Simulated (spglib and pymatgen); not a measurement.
# SbH$_{4}$NCl$_{6}$: one structure

An unreduced description of a crystal follows.

```xyz
24
Lattice="-0.4229 6.1125 3.3051 -9.2796 3.6029 11.5008 -4.2819 -7.5339 9.7104" Properties=species:S:1:pos:R:3 pbc="T T T"
Cl    -9.0016     0.4247    13.9633
Cl   -11.1032     4.0599    19.2738
Cl    -5.3116    -0.5514    12.9625
Cl    -7.1953    -2.7379    14.8517
Cl   -10.8240     1.5458    17.0103
Cl    -5.0172     2.4676     7.2128
Cl    -5.0141     4.9396    10.0025
Cl    -5.3370    -3.9337    12.2842
Cl   -12.7688     1.9305    21.4162
Cl    -8.9762     3.8070    14.6416
Cl    -3.2100    -4.1865     7.6520
Cl    -7.1180     2.6113    12.0740
H     -6.7696     6.3474    11.8314
H     -5.9351    -0.5670     9.9460
H     -3.6041     6.3615     7.2095
H     -7.9694     5.9552    12.9535
H     -6.4272     1.0458    10.0058
H     -3.2617     1.0598     5.3839
H     -8.3781     0.4403    16.9797
H     -2.0619     1.4520     4.2618
N     -6.5676     0.1381     9.5273
N     -3.0408     1.1566     4.3828
Sb    -9.4440     2.4488    12.7055
Sb   -11.7964     1.7381    19.2133
```

Problem. What is the symmetry of this crystal? Give space group, standard cell and sites.

Solution. Monoclinic, point group 2/m, Pearson symbol mS48; the primitive cell holds 24 atoms. Sites, in one of the equivalent choices of origin:

Space group C2/c (No. 15); a = 12.3374 Å, b = 6.4539 Å, c = 12.3251 Å, α = 90.00°, β = 101.76°, γ = 90.00°

| atom | site | symmetry | x | y | z |
|---|---|---|---|---|---|
| Sb | 4c | -1 | 0.2500 | 0.2500 | 0.0000 |
| H | 8f | 1 | 0.0021 | 0.0173 | 0.3189 |
| H | 8f | 1 | 0.0698 | 0.2016 | 0.2616 |
| N | 4e | 2 | 0.0000 | 0.1086 | 0.2500 |
| Cl | 8f | 1 | 0.4203 | 0.1133 | 0.1102 |
| Cl | 8f | 1 | 0.1502 | 0.0561 | 0.5344 |
| Cl | 8f | 1 | 0.2116 | 0.4130 | 0.1645 |

The structure is the DFT-relaxed one (GGA, GGA+U or r2SCAN) of Materials Project entry mp-849325. (spglib and pymatgen; tolerance 0.01 Å.)
